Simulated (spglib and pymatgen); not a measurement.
**ScRe2: one structure**

```yaml
crystal:
  lattice:
    - [5.28014, 0.00000, 0.00000]
    - [-2.64007, 4.57274, 0.00000]
    - [0.00000, 0.00000, 8.57513]
  atoms:
    - { symbol: Sc, position: [0.33333, 0.66667, 0.43746] }
    - { symbol: Sc, position: [0.66667, 0.33333, 0.56254] }
    - { symbol: Sc, position: [0.66667, 0.33333, 0.93746] }
    - { symbol: Sc, position: [0.33333, 0.66667, 0.06254] }
    - { symbol: Re, position: [0.65661, 0.82830, 0.75000] }
    - { symbol: Re, position: [0.34339, 0.17170, 0.25000] }
    - { symbol: Re, position: [0.82830, 0.65661, 0.25000] }
    - { symbol: Re, position: [0.17170, 0.34339, 0.75000] }
    - { symbol: Re, position: [0.17170, 0.82830, 0.75000] }
    - { symbol: Re, position: [0.82830, 0.17170, 0.25000] }
    - { symbol: Re, position: [0.00000, 0.00000, 0.50000] }
    - { symbol: Re, position: [0.00000, 0.00000, 0.00000] }
```

Task: Compute the reciprocal basis b1, b2, b3 (a_i·b_j = 2π δ_ij).

Result: rows in 1/Å:
```
1.1900  0.6870  0.0000
0.0000  1.3741  0.0000
0.0000  0.0000  0.7327
```

Zone volume 1.198 Å⁻³.

Task: How many irreducible k-points remain of a Γ-centred 7×7×4 mesh, with time reversal?

Result: 24 of 196.

Task: Give a standard band path and its points in this reciprocal basis.

Result: One answer among several that fit: the path of Hinuma et al. (seekpath, lattice type hP2): Γ–M, M–K, K–Γ, Γ–A, A–L, L–H, H–A, L–M, H–K.

| point | k1 | k2 | k3 |
|---|---|---|---|
| Γ | 0.0000 | 0.0000 | 0.0000 |
| M | 0.5000 | 0.0000 | 0.0000 |
| K | 0.3333 | 0.3333 | 0.0000 |
| A | 0.0000 | 0.0000 | 0.5000 |
| L | 0.5000 | 0.0000 | 0.5000 |
| H | 0.3333 | 0.3333 | 0.5000 |

Coordinates from mp-11557 of the Materials Project (computed, not measured). By spglib and pymatgen, symprec 0.01 Å.
